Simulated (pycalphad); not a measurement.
**Phase fractions of Al-77.2Ta (at.%)**

All values are pycalphad results on the COST 507 light-alloy database (1999) (1 atm), not direct measurements. No gas phase is included, though pure Al would boil below 2577 °C. The database dates from 1999; later assessments differ in places, in temperatures and in the compounds included. Amounts are mole fractions of atoms. Kinetics are ignored, which matters at the lower temperatures.

```tsv
T (°C)	LIQUID	BCC_A2	SIGMA
2577	1.000	-	-
2477	0.924	0.076	-
2377	0.804	0.196	-
2277	…	…	-
2177	0.621	0.379	-
2077	0.532	0.468	-
1977	-	…	…
1877	-	0.284	0.716
1777	-	0.258	0.742
1677	-	0.237	0.763
1577	-	0.219	0.781
1477	-	0.205	0.795
1377	-	0.194	0.806
1277	-	0.184	0.816
1177	-	0.176	0.824
1077	-	0.169	0.831
977	-	0.163	0.837
877	-	0.159	0.841
777	-	0.155	0.845
677	-	0.152	0.848
577	-	0.150	0.850
477	-	0.148	0.852
377	-	0.146	0.854
277	-	0.146	0.854
```

**Question.** Complete the blanks.

**Answer.** 
- 2277, LIQUID: 0.708
- 2277, BCC_A2: 0.292
- 1977, BCC_A2: 0.319
- 1977, SIGMA: 0.681

Database names, with the compositions (at.%) that they take in these runs: SIGMA: Ta 72 Al 27. BCC_A2 is bcc.
